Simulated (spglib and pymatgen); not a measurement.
# Y2InGe2 in P4/mbm

```cif
data_Ge4In2Y4
_chemical_formula_sum 'Y4 In2 Ge4'
_space_group_name_H-M_alt 'P4/mbm'
_space_group_IT_number 127
_space_group_name_Hall '-P 4 2ab'
_cell_length_a 7.43412
_cell_length_b 7.43412
_cell_length_c 4.16407
_cell_angle_alpha 90.000
_cell_angle_beta 90.000
_cell_angle_gamma 90.000
loop_
_atom_site_label
_atom_site_type_symbol
_atom_site_symmetry_multiplicity
_atom_site_Wyckoff_symbol
_atom_site_fract_x
_atom_site_fract_y
_atom_site_fract_z
_atom_site_occupancy
Y1 Y 4 h 0.32086 0.17914 0.50000 1
In1 In 2 a 0.00000 0.00000 0.00000 1
Ge1 Ge 4 g 0.12113 0.37887 0.00000 1
```

**Question.** How many optical modes are there at Γ, of which symmetry, and which show in IR and Raman spectra?

**Answer.** Point group 4/mmm, 10 atoms in the primitive cell, 30 modes. Γ = 2A1g + 2A2g + 2B1g + 2B2g + 2Eg + A1u + 3A2u + 2B1u + 6Eu. Acoustic: A2u + Eu. IR active: 2A2u + 5Eu. Raman active: 2A1g + 2B1g + 2B2g + 2Eg. Silent: 2A2g + A1u + 2B1u. (Labels as in phonopy's character tables, standard setting.)

The structure is the DFT-relaxed one (GGA, GGA+U or r2SCAN) of Materials Project entry mp-1206898. Analysis: spglib and pymatgen, 0.01 Å.
